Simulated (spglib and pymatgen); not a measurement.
## GdCBr: one structure

Space group C2/m (No. 12); a = 7.0667 Å, b = 3.8505 Å, c = 10.3076 Å, α = γ = 90.00°, β = 100.02°

```csv
atom,site,symmetry,x,y,z
Gd,4i,m,0.4099,0.0000,0.1452
C,4i,m,0.0877,0.0000,0.0361
Br,4i,m,0.2003,0.0000,0.6689
```

Q: List the spots of the zero-order Laue zone for the beam along [001].

A: one of each Friedel pair, out to 0.89 1/Å (kinematic intensities, thin crystal, no double diffraction; above 0.5 % of the strongest):

```json
[
 {"hkl": "110", "g (1/Å)": "0.297", "d (Å)": "3.369", "I (%)": "17"},
 {"hkl": "1 -1 0", "g (1/Å)": "0.297", "d (Å)": "3.369", "I (%)": "17"},
 {"hkl": "310", "g (1/Å)": "0.503", "d (Å)": "1.987", "I (%)": "5.0"},
 {"hkl": "3 -1 0", "g (1/Å)": "0.503", "d (Å)": "1.987", "I (%)": "5.0"},
 {"hkl": "020", "g (1/Å)": "0.519", "d (Å)": "1.925", "I (%)": "100"},
 {"hkl": "400", "g (1/Å)": "0.575", "d (Å)": "1.740", "I (%)": "7.8"},
 {"hkl": "510", "g (1/Å)": "0.764", "d (Å)": "1.309", "I (%)": "27"},
 {"hkl": "5 -1 0", "g (1/Å)": "0.764", "d (Å)": "1.309", "I (%)": "27"},
 {"hkl": "420", "g (1/Å)": "0.775", "d (Å)": "1.291", "I (%)": "4.2"},
 {"hkl": "4 -2 0", "g (1/Å)": "0.775", "d (Å)": "1.291", "I (%)": "4.2"},
 {"hkl": "130", "g (1/Å)": "0.792", "d (Å)": "1.262", "I (%)": "3.4"},
 {"hkl": "1 -3 0", "g (1/Å)": "0.792", "d (Å)": "1.262", "I (%)": "3.4"},
 {"hkl": "600", "g (1/Å)": "0.862", "d (Å)": "1.160", "I (%)": "9.6"},
 {"hkl": "330", "g (1/Å)": "0.890", "d (Å)": "1.123", "I (%)": "1.3"},
 {"hkl": "3 -3 0", "g (1/Å)": "0.890", "d (Å)": "1.123", "I (%)": "1.3"}
]
```

Coordinates from mp-28755 of the Materials Project (computed, not measured). Analysis: spglib and pymatgen, 0.01 Å.
